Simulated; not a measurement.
C2HO, SMILES `C#C[O+]` (excited singlet) (charge 1, multiplicity 1). This singlet is an excited state, 1.10 eV above the relaxed triplet at the level B3LYP/cc-pVTZ // B3LYP-D3(BJ)/def2-TZVP.

Cartesian coordinates (Å):
SMILES: [O+]C#C
```xyz
4

C     -0.7482    -0.2870     0.2536
C      0.5865     0.0414     0.0450
O      1.7098     0.1508     0.0911
H     -1.5480     0.0949    -0.3897
```
Charge +1, spin multiplicity 1.

The restricted HF start is unstable towards unrestricted orbitals.

Q: Give the natural occupations of the active orbitals, the CASSCF energy and the corrected energy for frozen-core fic-MRCISD+Q@CASSCF(12e,12o)/cc-pVTZ // B3LYP-D3(BJ)/def2-TZVP.

A: 
The natural occupations comes out as 1.98, 1.98, 1.98, 1.96, 1.93, 1.87, 0.14, 0.06, 0.05, 0.03, 0.02, 0.01, the CASSCF energy is -150.9731 Ha and the corrected energy comes out as -151.2875 Ha. The weight of the reference is 0.934.
